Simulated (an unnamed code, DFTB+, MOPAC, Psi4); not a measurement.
Reaction (SMILES): N#CC#N + 2 C (CH4) -> 2 C#N (CHN) [formonitrile] + CC (C2H6) [ethane]

Quantity: bond separation energy (enthalpy at 298 K), in kcal/mol. Terms: six Cartesian d functions in 6-31G* and its kin unless marked 5d; 6-311+G** with 5d; valence correlation only; SCC-DFTB with the Slater-Koster set that CP2K ships; non-relativistic; spin-orbit terms left out; no dispersion term unless named. Ab initio and DFT and DFTB rows: single points at B3LYP-D3(BJ) geometries (unnamed code), with unscaled harmonic terms from B3LYP/6-31G* (unnamed code) at its own minima. Semi-empirical rows: MOPAC heats of formation at their own minima for 298 K. The Hartree-Fock reference of N#CC#N is unstable towards a lower, spin-broken solution.

Measured values: Active Thermochemical Tables 1.112 (ions: stationary electron), as tabulated in the package chemicals; they hold spin-orbit and core effects, anharmonicity. 

Value to compare with, the measured value: 3.3 kcal/mol.

| level | program | bond separation energy (enthalpy at 298 K) (kcal/mol) | error |
|---|---|---|---|
| PM3 | MOPAC | -3.7 | -7.0 |
| SCC-DFTB | DFTB+ | 10.5 | 7.2 |
| HF/3-21G | unnamed code | 9.3 | 6.0 |
| SVWN5/6-31G* | unnamed code | 12.9 | 9.6 |
| PBE/6-31G* | unnamed code | 12.4 | 9.1 |
| PBE/6-311+G** | unnamed code | 9.1 | 5.8 |
| BLYP/6-31G* | unnamed code | 12.7 | 9.4 |
| B3LYP/6-31G* | unnamed code | 10.0 | 6.7 |
| B3LYP/def2-SVP | unnamed code | 8.5 | 5.2 |
| wB97X-D/6-31G* | Psi4 | 6.3 | 3.0 |
| wB97X-D/6-311+G** | Psi4 | 3.5 | 0.2 |
| MP2/6-31G* | unnamed code | 6.1 | 2.8 |
| MP2/6-311+G** | unnamed code | 4.6 | 1.3 |
| PBE/def2-TZVPD | unnamed code | 9.7 | 6.4 |
| wB97M-V/def2-TZVPD | unnamed code | 2.7 | -0.6 |
| wB97X-V/def2-TZVPD | unnamed code | 2.8 | -0.5 |

12 of the 13 habitual levels lie above the measured value; their mean absolute error is 5.6 kcal/mol, the median 6.0.

The levels are drawn from those run, B3LYP/6-31G* more often than the rest, none by its result; left out are runs that failed, that the program found above a lower state of the same kind, or whose <S^2> lies over 0.5 above the pure value.
